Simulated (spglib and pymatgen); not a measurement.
Film: K2MgF4, I4/mmm (No. 139), a = b = 3.9535 Å, c = 13.1203 Å, α = β = γ = 90.00°.

Substrate: AlN, P6₃mc (No. 186), a = b = 3.1286 Å, c = 5.0170 Å, α = β = 90.00°, γ = 120.00°; face (001).

**Question.** How well do low-index faces of K2MgF4 match AlN (001)? Give a small common cell within about 3 % in length and 1 % in angle.

**Answer.** This is not unique; one that fits is lattice matching after Zur and McGill, cells up to 250 Å², about 3 % in length and 1 % in angle, strain as put on the film; geometry alone, chemistry at the interface ignored.

```tsv
film face	film meshes	substrate meshes	area (Å²)	side 1 (Å)	side 2 (Å)	angle (°)	strain 1 (%)	strain 2 (%)
(001)	none	–	–	–	–	–	–	–
(100)	none	–	–	–	–	–	–	–
(110)	none	–	–	–	–	–	–	–
(101)	8	25	211.9	15.64	15.64	60.0	-1.1	-1.1
```

AlN: Coordinates from mp-661 of the Materials Project (computed, not measured).

Structure: Materials Project mp-31212, relaxed with DFT. Analysis: spglib and pymatgen, 0.01 Å.
